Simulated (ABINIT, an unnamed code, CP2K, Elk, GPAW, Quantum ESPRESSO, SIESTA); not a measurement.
**One structure in several programs: Ca2H3Br (P1, 6 atoms in the cell)**

Self-consistent single point.

```xyz
6
Lattice="3.9029 0.0000 0.0000 -1.9515 3.3800 0.0000 0.0000 0.0000 6.8535" Properties=species:S:1:pos:R:3 pbc="T T T"
Ca     1.9801     1.1440     1.2659
Ca     0.0172     2.2673     5.5847
H      1.9177     1.1015     5.8329
H     -0.0211     2.2517     1.0281
H      0.0008    -0.0032    -0.0156
Br     0.0083    -0.0013     3.4379
```

All programs got the same cell, k-point mesh and kind of occupations (in the unnamed code's words: kpoints.mp_grid.grid = 6 6 3; scf.occupations.method = fermi_dirac; scf.occupations.width = 0.01 eV); potentials, basis and cutoffs are each program's usual ones.

```
code                                                                                                                                      model  pressure (GPa)  largest force (eV/Å)  gap on the mesh (eV)  k-points       cutoff
----------------  -----------------------------------------------------------------------------------------------------------------------------  --------------  --------------------  --------------------  --------  -----------
CP2K                                                                 PBEsol, GPW, DZVP-MOLOPT-SR-GTH basis, GTH-PBE potentials (GTH_POTENTIALS)           -2.00                 0.164                 0.818        56  grid 500 Ry
Elk                                                             PBEsol, all-electron FP-LAPW, Elk's shipped species files, default APW+lo basis               –                     –                 1.828       108     rgkmax 7
GPAW                                                                                      PBEsol, GPAW PAW datasets PBEsol (made by gpaw-setup)           -1.47                 0.188                 1.636        56       800 eV
Quantum ESPRESSO                                                                           PBEsol, GBRV 1.5 ultrasoft (PBESOL) pseudopotentials           -1.80                 0.188                 1.626        56        40 Ry
ABINIT                                                           PBEsol, norm-conserving pseudopotentials (PseudoDojo nc-sr-04 PBEsol standard)           -1.83                 0.188                 1.625        56        36 Ha
unnamed                                                                                                         PBEsol, PAW files made with PBE           -1.83                 0.188                 1.624        56       420 eV
SIESTA            GGA PBEsol, numerical atomic orbitals TZP, PseudoDojo PBEsol standard norm-conserving potentials (rewritten from UPF to PSML)            3.77                 0.462                 2.287        60  grid 350 Ry
```

Size of the force on each atom (eV/Å): Sizes of forces hide their directions.

| code | Ca1 | Ca2 | H3 | H4 | H5 | Br6 |
|---|---|---|---|---|---|---|
| CP2K | 0.098 | 0.071 | 0.164 | 0.138 | 0.113 | 0.055 |
| GPAW | 0.163 | 0.135 | 0.188 | 0.156 | 0.066 | 0.044 |
| Quantum ESPRESSO | 0.156 | 0.129 | 0.188 | 0.156 | 0.067 | 0.043 |
| ABINIT | 0.156 | 0.128 | 0.188 | 0.156 | 0.067 | 0.043 |
| unnamed code | 0.156 | 0.128 | 0.188 | 0.156 | 0.067 | 0.043 |
| SIESTA | 0.462 | 0.420 | 0.350 | 0.303 | 0.052 | 0.061 |

A dash marks a value that a program does not give, or that is left out as unsure.

Gaps are read on the mesh. Another mesh or the band path gives a smaller gap, so these values are not converged in the mesh.

The spread over the programs that give each value: pressure within 5.77 GPa; largest force within 0.298 eV/Å; gap on the mesh within 1.469 eV.

The starting cell comes from a database of computed structures (which also holds hypothetical and non-ambient phases and stackings), without a prior relaxation at this level. Its atoms were displaced at random from the sites of space group no. 164. On the unnamed code's run: Another mesh or the band path of this cell gives a smaller gap, so this value is not converged in the mesh.

**Question.** Why do the programs differ, and what cannot be compared?

**Answer.** Differences of this kind can come from the potentials, where these differ, and from what each basis and cutoff leave unconverged. The zero of total energies and Fermi levels follows the potentials and each program's conventions, so they are not compared here. CP2K and SIESTA use small atom-centred bases, whose incompleteness enters pressures, forces and empty levels differently from a plane-wave cutoff. Elk treats all electrons, but the usual bases taken here (sphere radii, linearisation, local orbitals, empty states) were not tested for convergence, so the values are no reference for the others. The unnamed code's pressure is given at a fixed set of plane waves, as the other plane-wave codes print theirs; with its correction for the finite basis it is -1.78 GPa. The programs reduce the same mesh by symmetry to different extents, which changes the work and not the result. In the pressure, SIESTA (by 5.58) lies more than 1 GPa from the median of the plane-wave programs. In the gap, CP2K (by 0.808), Elk (by 0.202) and SIESTA (by 0.662) lie more than 0.12 eV from the median of the plane-wave programs. In the force vectors, SIESTA (by 0.352) lies more than 0.08 eV/Å from the median of the plane-wave programs.

Left out of this page: FLEUR (stopped by limits of time or memory).

The unnamed code is a first-principles code.

Keys are those of the unnamed code.
